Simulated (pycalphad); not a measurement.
## Effect of Mn content in Al-Mn-Mg

All values are pycalphad results on the COST 507 light-alloy database (1999) (1 atm), not direct measurements. The data set is of 1999 and partly superseded. Phase fractions are per mole of atoms.

| alloy | liquidus (K) | first solid | solidus (K) | phases at 525 K |
|---|---|---|---|---|
| Al-0.12Mn-0.42Mg (at.%) | 931 | FCC_A1 | 927 | FCC_A1 0.98, AL12MN 0.02 |
| Al-0.18Mn-0.42Mg (at.%) | 931 | FCC_A1 | 927 | FCC_A1 0.98, AL12MN 0.02 |
| Al-0.24Mn-0.42Mg (at.%) | 931 | FCC_A1 | 927 | FCC_A1 0.97, AL12MN 0.03 |
| Al-0.72Mn-0.42Mg (at.%) | 930 | FCC_A1 | 925 | FCC_A1 0.91, AL12MN 0.09 |

Database names, with the compositions (at.%) that they take in these runs: AL12MN: Al 92 Mn 8. FCC_A1 is fcc.
